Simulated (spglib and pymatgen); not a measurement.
Space group Cmcm (No. 63); a = 3.3403 Å, b = 11.0947 Å, c = 10.5127 Å, α = 90.00°, β = 90.00°, γ = 90.00°

| atom | site | symmetry | x | y | z |
|---|---|---|---|---|---|
| Ca | 4c | m2m | 0.0000 | 0.1091 | 0.2500 |
| Tl | 8f | m.. | 0.0000 | 0.3655 | 0.0719 |
| O | 4c | m2m | 0.0000 | 0.4618 | 0.2500 |
| O | 4a | 2/m.. | 0.0000 | 0.0000 | 0.0000 |
| O | 8f | m.. | 0.0000 | 0.7198 | 0.1170 |

Problem. How many optical modes are there at Γ, of which symmetry, and which show in IR and Raman spectra?

Solution. Point group mmm, 14 atoms in the primitive cell, 42 modes. Γ = 6Ag + 4B1g + 2B2g + 6B3g + 3Au + 8B1u + 8B2u + 5B3u. Acoustic: B1u + B2u + B3u. IR active: 7B1u + 7B2u + 4B3u. Raman active: 6Ag + 4B1g + 2B2g + 6B3g. Silent: 3Au. (Labels as in phonopy's character tables, standard setting.)

The structure is the DFT-relaxed one (GGA, GGA+U or r2SCAN) of Materials Project entry mp-5402. By spglib and pymatgen, symprec 0.01 Å.
